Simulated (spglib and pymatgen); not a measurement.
An unreduced description of a crystal follows.

```cif
data_Ba4Hg24
_chemical_formula_sum 'Ba4 Hg24'
_space_group_name_H-M_alt 'P 1'
_space_group_IT_number 1
_cell_length_a 18.17307
_cell_length_b 13.74621
_cell_length_c 17.35345
_cell_angle_alpha 37.615
_cell_angle_beta 17.273
_cell_angle_gamma 40.852
loop_
_space_group_symop_operation_xyz
  'x, y, z'
loop_
_atom_site_label
_atom_site_type_symbol
_atom_site_fract_x
_atom_site_fract_y
_atom_site_fract_z
_atom_site_occupancy
Ba1 Ba 0.59232 0.61342 0.17201 1
Ba2 Ba 0.09232 0.97920 0.17201 1
Ba3 Ba 0.09232 0.72264 0.92857 1
Ba4 Ba 0.59232 0.35686 0.92857 1
Hg1 Hg 0.59232 0.34246 0.16681 1
Hg2 Hg 0.09232 0.33713 0.28983 1
Hg3 Hg 0.59232 0.99893 0.81075 1
Hg4 Hg 0.09232 0.31621 0.81075 1
Hg5 Hg 0.59232 0.68844 0.91344 1
Hg6 Hg 0.59232 0.12674 0.44098 1
Hg7 Hg 0.09232 0.92794 0.44098 1
Hg8 Hg 0.09232 0.42132 0.91344 1
Hg9 Hg 0.59232 0.01985 0.28983 1
Hg10 Hg 0.09232 0.77067 0.69163 1
Hg11 Hg 0.09232 0.09089 0.56566 1
Hg12 Hg 0.59232 0.07550 0.93377 1
Hg13 Hg 0.59232 0.24517 0.53492 1
Hg14 Hg 0.09232 0.20932 0.65960 1
Hg15 Hg 0.09232 0.64762 0.18714 1
Hg16 Hg 0.59232 0.56539 0.40895 1
Hg17 Hg 0.09232 0.99360 0.93377 1
Hg18 Hg 0.09232 0.62163 0.53492 1
Hg19 Hg 0.59232 0.71443 0.56566 1
Hg20 Hg 0.59232 0.40812 0.65960 1
Hg21 Hg 0.59232 0.78271 0.69163 1
Hg22 Hg 0.09232 0.26056 0.16681 1
Hg23 Hg 0.09232 0.55335 0.40895 1
Hg24 Hg 0.59232 0.91474 0.18714 1
```

Question: Find the space group, the conventional cell and the occupied Wyckoff positions.

Answer: Orthorhombic, point group mmm, Pearson symbol oP28; the primitive cell holds 28 atoms. Sites, in one of the equivalent choices of origin:

Space group Pnma (No. 62); a = 13.746 Å, b = 5.396 Å, c = 10.592 Å, α = β = γ = 90.00°

```tsv
atom	site	symmetry	x	y	z
Ba	4c	.m.	0.3171	0.2500	0.3717
Hg	4c	.m.	0.0060	0.2500	0.8913
Hg	4c	.m.	0.1882	0.7500	0.2346
Hg	4c	.m.	0.3414	0.2500	0.0105
Hg	4c	.m.	0.1336	0.2500	0.1131
Hg	4c	.m.	0.0994	0.2500	0.6407
Hg	4c	.m.	0.0410	0.2500	0.3665
```

Coordinates from mp-1193593 of the Materials Project (computed, not measured). Worked out with spglib and pymatgen to 0.01 Å.
